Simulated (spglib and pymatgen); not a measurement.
# CsAuCl₃ structure problem

Space group I4/mmm (No. 139); a = 7.4650 Å, b = 7.4650 Å, c = 10.9792 Å, α = 90.00°, β = 90.00°, γ = 90.00°

```
atom  site  symmetry       x       y       z
----  ----  --------  ------  ------  ------
Cs      4d      -4m2  0.0000  0.5000  0.2500
Au      2b     4/mmm  0.0000  0.0000  0.5000
Au      2a     4/mmm  0.0000  0.0000  0.0000
Cl      4e       4mm  0.0000  0.0000  0.2901
Cl      8h      m.2m  0.2214  0.2214  0.0000
```

Compute the powder pattern for Cu Kα radiation (λ = 1.54184 Å).

Simulated powder pattern, Cu Kα, λ = 1.54184 Å (kinematic, ideal powder, no thermal factors, no anomalous dispersion; the 30 strongest lines at most, above 1 %, up to 2θ = 90°):

```tsv
2θ (°)	I/Imax (%)	hkl
16.15	7.9	(002)
16.80	14	(110)
23.38	100	(112)
23.84	47	(200)
32.62	22	(004)
33.97	40	(220)
36.91	2.9	(114)
37.82	3.3	(222)
38.12	3.1	(310)
40.81	21	(204)
41.65	43	(312)
47.81	28	(224)
48.80	13	(400)
52.96	13	(116)
54.79	11	(332)
55.01	11	(420)
59.94	13	(404)
64.42	14	(316)
65.44	12	(424)
66.05	12	(512)
71.49	4.0	(440)
73.53	3.1	(208)
74.87	5.4	(336)
76.39	6.6	(532)
78.56	5.5	(228)
80.81	5.5	(444)
81.56	5.5	(620)
84.81	7.6	(516)
85.74	3.3	(604)
88.42	4.1	(408)
```

Coordinates from mp-23484 of the Materials Project (computed, not measured). Worked out with spglib and pymatgen to 0.01 Å.
